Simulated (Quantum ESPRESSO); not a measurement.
# Ni2H: magnetocrystalline anisotropy

Which axis do the moments of Ni2H prefer, and by how much?

Calculated with Quantum ESPRESSO 7.5; PBE; plane waves with PseudoDojo 0.4.1 SR PBE standard potentials, then spin–orbit coupling on the fully relativistic files of the same set.

Report form: the programs' logs are mostly left out.

### Step 1. The structure

Symmetry: P-3m1, No. 164, trigonal system. Conventional cell: a = 2.643 Å, b = 2.643 Å, c = 4.308 Å, α = 90.00°, β = 90.00°, γ = 120.00°. Nearest to Ni lie 3 H at 1.83 Å. Nearest to H lie 6 Ni at 1.83 Å. Farther neighbours are not listed.

The cell comes from the Crystallography Open Database.

### Step 2. Collinear run on scalar-relativistic files

The input, pw.in:

```
&CONTROL
  calculation = 'scf'
  prefix = 'pwscf'
  outdir = './tmp'
  pseudo_dir = './pseudo'
  disk_io = 'low'
/
&SYSTEM
  ibrav = 0
  celldm(1) = 8
  nat = 3
  ntyp = 2
  ecutwfc = 83
  nbnd = 27
  occupations = 'smearing'
  smearing = 'fd'
  degauss = 0.00367493
  nspin = 2
  starting_magnetization(1) = 0.0556
  starting_magnetization(2) = 0
/
&ELECTRONS
  conv_thr = 6d-11
  electron_maxstep = 150
  mixing_beta = 0.3
/
ATOMIC_SPECIES
Ni     58.6934 Ni.upf
H       1.0080 H.upf
CELL_PARAMETERS alat
   0.6243182684232    0.0000000000000    0.0000000000000
  -0.3121591342116    0.5406754805007    0.0000000000000
   0.0000000000000    0.0000000000000    1.0176175181110
ATOMIC_POSITIONS crystal
Ni      0.3333333333    0.6666666667    0.2330000000
Ni      0.6666666667    0.3333333333    0.7670000000
H       0.0000000000    0.0000000000    0.0000000000
K_POINTS automatic
12 12 6 0 0 0
```

Command:

```
OMP_NUM_THREADS=1 mpirun -n 4 pw.x -nk 4 -in pw.in > pw.out
```

Run time: 58 s. Hardware: 4 MPI ranks of Arm Neoverse V1, shared host; peak memory 0.42 GiB; 3.9 min of CPU time.

Spin moment in the atom's sphere by atom:

| atom | spin moment in the atom's sphere (μB) |
| --- | --- |
| Ni1 | 0.282 |
| Ni2 | 0.282 |
| H3 | -0.006 |

Numbers from this step:

```yaml
smearing_term_ts: 0.03794 eV
magnetization: 0.548 μB
absolute_magnetization: 0.631 μB
final_state: ferromagnetic
```

### Step 3. One pass along [001] on 8×8×4

Each pass runs in a folder of its own that holds a copy of a collinear save from that input. The collinear spin density is turned to the axis, and its potential is diagonalised once with spin–orbit coupling on fully relativistic PseudoDojo files; the sums over occupied states, with the smearing term, are then compared.

The input, pass.in:

```
&CONTROL
  calculation = 'nscf'
  prefix = 'pwscf'
  outdir = './tmp'
  pseudo_dir = './pseudo_fr'
  disk_io = 'low'
/
&SYSTEM
  ibrav = 0
  celldm(1) = 8
  nat = 3
  ntyp = 2
  ecutwfc = 83
  nbnd = 52
  occupations = 'smearing'
  smearing = 'fd'
  degauss = 0.00367493
  noncolin = .true.
  lspinorb = .true.
  lforcet = .true.
  starting_magnetization(1) = 0.0556
  angle1(1) = 0
  angle2(1) = 0
  starting_magnetization(2) = 0
  angle1(2) = 0
  angle2(2) = 0
/
&ELECTRONS
  conv_thr = 6d-11
  electron_maxstep = 150
  mixing_beta = 0.3
  startingpot = 'file'
  startingwfc = 'random'
  diago_thr_init = 1d-09
  diago_full_acc = .true.
/
ATOMIC_SPECIES
Ni     58.6934 Ni.upf
H       1.0080 H.upf
CELL_PARAMETERS alat
   0.6243182684232    0.0000000000000    0.0000000000000
  -0.3121591342116    0.5406754805007    0.0000000000000
   0.0000000000000    0.0000000000000    1.0176175181110
ATOMIC_POSITIONS crystal
Ni      0.3333333333    0.6666666667    0.2330000000
Ni      0.6666666667    0.3333333333    0.7670000000
H       0.0000000000    0.0000000000    0.0000000000
K_POINTS automatic
8 8 4 0 0 0
```

Command:

```
OMP_NUM_THREADS=1 mpirun -n 4 pw.x -nk 4 -in pass.in > pass.out
```

The job ended after 26 s (4 MPI ranks; peak memory 0.38 GiB; 1.7 min of CPU time).

### Step 4. One pass along [100] on 8×8×4

Edit pass.in of step 3 so:

```diff
@@ -21,6 +21,6 @@
   starting_magnetization(1) = 0.0556
-  angle1(1) = 0
+  angle1(1) = 90
   angle2(1) = 0
   starting_magnetization(2) = 0
-  angle1(2) = 0
+  angle1(2) = 90
   angle2(2) = 0
```

Run time: 56 s. Hardware: 4 MPI ranks; peak memory 0.54 GiB.

### Step 5. One pass along [210] on 8×8×4

Edit pass.in of step 4 so:

```diff
@@ -22,6 +22,6 @@
   angle1(1) = 90
-  angle2(1) = 0
+  angle2(1) = 30
   starting_magnetization(2) = 0
   angle1(2) = 90
-  angle2(2) = 0
+  angle2(2) = 30
 /
```

Run time: 56 s. Hardware: 4 MPI ranks; peak memory 0.54 GiB.

### Step 6. One pass along [001] on 16×16×8

Edit pass.in of step 5 so:

```diff
@@ -21,7 +21,7 @@
   starting_magnetization(1) = 0.0556
-  angle1(1) = 90
-  angle2(1) = 30
+  angle1(1) = 0
+  angle2(1) = 0
   starting_magnetization(2) = 0
-  angle1(2) = 90
-  angle2(2) = 30
+  angle1(2) = 0
+  angle2(2) = 0
 /
@@ -48,2 +48,2 @@
 K_POINTS automatic
-8 8 4 0 0 0
+16 16 8 0 0 0
```

Elapsed: 2.5 min, on 4 MPI ranks; peak memory 1 GiB.

### Step 7. One pass along [100] on 16×16×8

Edit pass.in of step 6 so:

```diff
@@ -21,6 +21,6 @@
   starting_magnetization(1) = 0.0556
-  angle1(1) = 0
+  angle1(1) = 90
   angle2(1) = 0
   starting_magnetization(2) = 0
-  angle1(2) = 0
+  angle1(2) = 90
   angle2(2) = 0
```

The job ended after 6.4 min (4 MPI ranks; peak memory 2.2 GiB).

### Step 8. One pass along [210] on 16×16×8

Edit pass.in of step 7 so:

```diff
@@ -22,6 +22,6 @@
   angle1(1) = 90
-  angle2(1) = 0
+  angle2(1) = 30
   starting_magnetization(2) = 0
   angle1(2) = 90
-  angle2(2) = 0
+  angle2(2) = 30
 /
```

The job ended after 6.5 min (4 MPI ranks; peak memory 2.2 GiB).

### Step 9. The smearing term

The sum of energies times occupations is what pw.x prints as eband (for fewer than 100 k points). With Fermi–Dirac smearing the quantity to compare holds −TS as well, computed here from the energies and weights in the run's XML file (meV a cell, from the first axis, mesh 16×16×8):

| axis | plain sum | −TS | free energy |
| --- | --- | --- | --- |
| [001] | 0.0000 | 0.0000 | 0.0000 |
| [100] | -0.0446 | 0.0073 | -0.0373 |
| [210] | -0.0446 | 0.0073 | -0.0372 |

### Step 10. Anisotropy

A pass yields neither state nor moment: for the force theorem these columns are the collinear run's. Anisotropy, by row:

| way | mesh | axis | state | energy less the first axis' (meV a primitive cell) | largest spin moment (μB) | CPU time (s) |
| --- | --- | --- | --- | --- | --- | --- |
| force theorem | 8x8x4 | [001] | ferromagnetic | 0 | 0.2819 | 103.4 |
| force theorem | 8x8x4 | [100] | ferromagnetic | -0.2748 | 0.2819 | 222.4 |
| force theorem | 8x8x4 | [210] | ferromagnetic | -0.2748 | 0.2819 | 224.5 |
| force theorem | 16x16x8 | [001] | ferromagnetic | 0 | 0.2819 | 600.2 |
| force theorem | 16x16x8 | [100] | ferromagnetic | -0.03725 | 0.2819 | 1545 |
| force theorem | 16x16x8 | [210] | ferromagnetic | -0.03725 | 0.2819 | 1550 |

### Step 11. Results

```yaml
state: ferromagnetic
largest_spin_moment: 0.282 μB
easy_axis_of_those_tried_on_this_mesh: not resolved
energy_along_100_less_001_force_theorem: -0.0373 meV a primitive cell, -0.23 MJ/m³
```

**Reading.** On 16×16×8, leaving out the smearing term would shift a difference by 0.0073 meV, against 0.037 meV for the largest. Differences this small usually change with the mesh, so the easy axis is taken as not resolved. By the force theorem the difference for the second axis goes -0.27 meV on 8×8×4 and -0.037 meV on 16×16×8, so it has not settled with the mesh. Shape anisotropy is not included. The moments were started parallel in the primitive cell; if the crystal orders otherwise, its anisotropy is another. The cutoff lies under the 98 Ry that these files are usually run at.

[Logs and program files are shortened in this print: banners, set-up blocks, solver, clock and traceback lines can be left out without a mark of their own.]

[Logs are printed without paths, hosts, clocks, repeated set-up lines and the standing remarks that a program may print on its own settings, such as how far it seeks lower states.]

[Hosts, paths, dates, database ids (printed as entryN), source tags and the programs' standing remarks are cut or masked in the printed files.]

[Where a cell is said to come from a database of computed structures, the database is the Materials Project.]
